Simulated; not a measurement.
An input for the program (BaTiO3 (P4mm)):

```yaml
crystal:
  lattice:
    - [3.9998, 0.0, 0.0]
    - [0.0, 3.9998, 0.0]
    - [0.0, 0.0, 4.018]
  atoms:
    - { symbol: Ba, position: [0.0, 0.0, 0.0] }
    - { symbol: Ti, position: [0.5, 0.5, 0.49] }
    - { symbol: O, position: [0.5, 0.5, 0.019] }
    - { symbol: O, position: [0.5, 0.0, 0.517] }
    - { symbol: O, position: [0.0, 0.5, 0.517] }
kpoints:
  mp_grid: { grid: [8, 8, 8] }
hamiltonian:
  xc: r2scan
scf:
  occupations: { method: fixed }
gw:
  n_empty_bands: 44
  ecut_chi: 110
  qp_bands: [v1, c1]
  qp_kpoints: []
  bse:
    transition_bands: [v3, c3]
    qp_source: scissors
    spin: singlet
    broadening: 0.05
    e_max: 6
    de: 0.05
    n_excitons: 8
    scissors: 1.12
```

The database entry behind the starting cell differs from later determinations by our own check (c/a about 0.6 % short), so it need not match the best structure at ambient conditions.

```sh
dft run input.yaml --threads 2 --pin off --max-ram 92160MiB --backend cuda --events-out ev --progress --plain --runs-dir out --devices 1 --max-vram 13GiB  # rebuilt from the run's record
```

Q: How long will it take on 1 × NVIDIA H100 80GB HBM3 (shared by 6 runs) with 2 threads of AMD EPYC 7R13 (Zen 3), shared host, and how much memory?

It took 77 s; on shared hardware allow 38 s to 2.6 min. Peak host memory was 2.0 GiB. The sizes that set the cost: 1647 plane waves a state, 75 irreducible k points, 64 bands summed, 171 plane waves in the screening, 4608 rows in the electron-hole matrix and 9 SCF cycles.

The kernel grows as the square of the matrix size, and full diagonalisation as its cube.

[Paths, hosts, dates, memory and timing lines, banners, echoed tables and standing remarks are left out of the program output.]

[Logs are printed without paths, hosts, clocks, repeated set-up lines and the standing remarks that a program may print on its own settings, such as how far it seeks lower states.]

[Runs of the session that timed out or met a known fault of the program may be left out.]

[Cells called generated may have been cut or substituted from an entry of the Crystallography Open Database or the Materials Project.]

[Hosts, paths, dates, database ids (printed as entryN), source tags and the programs' standing remarks are cut or masked in the printed files.]
